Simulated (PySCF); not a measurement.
Gas-phase reaction: 2 Ge(OH)4 + 4 H ⇌ Ge2O2 + 6 H2O

Computed with PySCF and rigid-rotor harmonic-oscillator thermochemistry at 1 bar. † marks an energy on the PBE0/def2-TZVP geometry and frequencies; other levels use their own. CCSD(T) freezes the core. 6-31G* has spherical d functions here. Open shells (unrestricted): H (multiplicity 2); the rest are closed-shell singlets. B3LYP is the form with VWN-RPA correlation. Ge: all electrons, no relativistic terms. Ge(OH)4, Ge2O2: computed as isolated molecules; such fragments, hydroxides, amides, oligomers or adducts are transient or little studied in the gas. CCSD(T) isn't extrapolated to the basis-set limit; its ΔH°(298 K) is -472.6 kJ in def2-SVP and -524.6 kJ in def2-TZVPP. The harmonic model lacks anharmonicity and excited electronic states, which grow with temperature; levels with a mode under 35 cm⁻¹ are left out. Internal rotation in Ge(OH)4 is treated as a harmonic vibration of one conformer, which makes the entropy rough.

| level | ΔE electronic, kJ | ΔH°(298 K), kJ | ΔS°(298 K), J/K | ΔG°(1800 K), kJ |
|---|---|---|---|---|
| B3LYP/6-31G* | -609 | -543 | 271 | -877 |
| B3LYP/def2-TZVP† | -667 | -601 | 266 | -925 |
| CCSD(T)/def2-TZVPP† | -591 | -525 | 266 | -849 |
| HF/6-31G* | -370 | -296 | 274 | -637 |
| HF/def2-TZVP† | -358 | -291 | 266 | -615 |
| M06-2X/def2-TZVP† | -503 | -436 | 266 | -761 |
| PBE0/def2-SVP† | -520 | -454 | 266 | -778 |
| ωB97M-V/def2-TZVP† | -603 | -536 | 266 | -861 |
| ωB97X-V/def2-TZVP† | -557 | -490 | 266 | -815 |
ΔH° is lowest at B3LYP/def2-TZVP† and highest at HF/def2-TZVP†. No reference value is set beside these.
